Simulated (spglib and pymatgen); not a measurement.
## EuGe3Ir: one structure

Space group I4mm (No. 107); a = b = 4.472 Å, c = 10.135 Å, α = β = γ = 90.00°

```csv
atom,site,symmetry,x,y,z
Eu,2a,4mm,0.0000,0.0000,0.0003
Ge,4b,2mm.,0.0000,0.5000,0.2451
Ge,2a,4mm,0.0000,0.0000,0.5844
Ir,2a,4mm,0.0000,0.0000,0.3477
```

Problem. List the spots of the zero-order Laue zone for the beam along [111].

Solution. one of each Friedel pair, out to 0.75 1/Å (kinematic intensities, thin crystal, no double diffraction; above 0.5 % of the strongest):

```csv
hkl,g (1/Å),d (Å),I (%)
1 0 -1,0.244,4.092,8.3
0 1 -1,0.244,4.092,8.3
1 -1 0,0.316,3.162,47
1 1 -2,0.373,2.683,82
2 0 -2,0.489,2.046,2.8
0 2 -2,0.489,2.046,2.8
2 -1 -1,0.510,1.962,3.9
1 -2 1,0.510,1.962,3.9
2 1 -3,0.581,1.721,36
1 2 -3,0.581,1.721,36
2 -2 0,0.632,1.581,100
3 0 -3,0.733,1.364,23
0 3 -3,0.733,1.364,23
3 -1 -2,0.734,1.362,23
1 -3 2,0.734,1.362,23
2 2 -4,0.745,1.341,10
```

Structure: Materials Project mp-1068715, relaxed with DFT. Worked out with spglib and pymatgen to 0.01 Å.
